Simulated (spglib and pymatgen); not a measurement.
Total pair distribution g(r) of the ideal crystal, all pairs weighted alike, broadened by a Gaussian of σ = 0.08 Å:

| r (Å) | g(r) |
|---|---|
| 1.5 | 0.00 |
| 1.6 | 0.02 |
| 1.7 | 0.37 |
| 1.8 | 1.70 |
| 1.9 | 1.83 |
| 2.0 | 0.98 |
| 2.1 | 0.81 |
| 2.2 | 0.23 |
| 2.3 | 0.01 |
| 2.4 | 0.01 |
| 2.5 | 0.26 |
| 2.6 | 1.45 |
| 2.7 | 2.90 |
| 2.8 | 2.71 |
| 2.9 | 2.26 |
| 3.0 | 2.25 |
| 3.1 | 1.16 |
| 3.2 | 0.31 |
| 3.3 | 0.23 |
| 3.4 | 0.38 |
| 3.5 | 0.60 |
| 3.6 | 0.73 |
| 3.7 | 0.78 |
| 3.8 | 0.64 |
| 3.9 | 0.58 |
| 4.0 | 0.41 |
| 4.1 | 0.47 |
| 4.2 | 0.66 |
| 4.3 | 0.81 |
| 4.4 | 1.14 |
| 4.5 | 1.45 |
| 4.6 | 1.39 |
| 4.7 | 1.15 |
| 4.8 | 1.42 |
| 4.9 | 2.36 |
| 5.0 | 2.31 |
| 5.1 | 1.45 |
| 5.2 | 0.78 |
| 5.3 | 0.41 |
| 5.4 | 0.19 |
| 5.5 | 0.21 |
| 5.6 | 0.49 |
| 5.7 | 0.84 |
| 5.8 | 0.87 |
| 5.9 | 0.97 |
| 6.0 | 1.37 |

Question: To which candidate does the pair distribution belong?
(A) Ta2Be17, R-3m, hexagonal axes (No. 166), a = b = 7.3549 Å, c = 10.7015 Å, α = β = 90.00°, γ = 120.00°
(B) TaF5, C2/m (No. 12), a = 9.4681 Å, b = 14.3020 Å, c = 4.9258 Å, α = γ = 90.00°, β = 98.53°
(C) Ta5Ge3, P6₃/mcm (No. 193), a = b = 7.6546 Å, c = 5.3466 Å, α = β = 90.00°, γ = 120.00°
(D) Ta7S12, C2/m (No. 12), a = 5.7575 Å, b = 9.9745 Å, c = 12.8005 Å, α = γ = 90.00°, β = 98.62°

Answer: B, TaF5, C2/m (No. 12), a = 9.4681 Å, b = 14.3020 Å, c = 4.9258 Å, α = γ = 90.00°, β = 98.53°

Other candidates: Ta5Ge3, DFT-relaxed, Materials Project mp-17013; Ta7S12, DFT-relaxed, Materials Project mp-1218055; Ta2Be17, DFT-relaxed, Materials Project mp-1189402.

Structure: Materials Project mp-561197, relaxed with DFT. Analysis: spglib and pymatgen, 0.01 Å.
